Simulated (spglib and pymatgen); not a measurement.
The cell below is in an arbitrary setting: basis, origin, orientation and order of atoms are not standard.

```yaml
crystal:
  lattice:
    - [1.59183, -5.00174, 2.89863]
    - [-0.93247, 5.07108, 3.06072]
    - [-4.90424, -4.80800, 0.59856]
  atoms:
    - { symbol: Cl, position: [0.38041, 0.49825, 0.79887] }
    - { symbol: Cl, position: [0.87540, 0.64789, 0.24687] }
    - { symbol: Cl, position: [0.02504, 0.85454, 0.79887] }
    - { symbol: Cl, position: [0.73670, 0.20991, 0.79887] }
    - { symbol: Cl, position: [0.58706, 0.00326, 0.24687] }
    - { symbol: Cl, position: [0.23169, 0.35955, 0.24687] }
    - { symbol: Cr, position: [0.97258, 0.26237, 0.02328] }
    - { symbol: Cr, position: [0.63952, 0.59543, 0.02246] }
```

What is the symmetry of this crystal? Give space group, standard cell and sites.

Trigonal, point group -3, Pearson symbol hR8; the primitive cell holds 8 atoms. Sites, in one of the equivalent choices of origin:

Space group R-3, hexagonal axes (No. 148); a = b = 5.9961 Å, c = 17.8852 Å, α = β = 90.00°, γ = 120.00°

```csv
atom,site,symmetry,x,y,z
Cr,6c,3.,0.0000,0.0000,0.3335
Cl,18f,1,0.3560,0.0003,0.0747
```

Coordinates from mp-567504 of the Materials Project (computed, not measured). (spglib and pymatgen; tolerance 0.01 Å.)
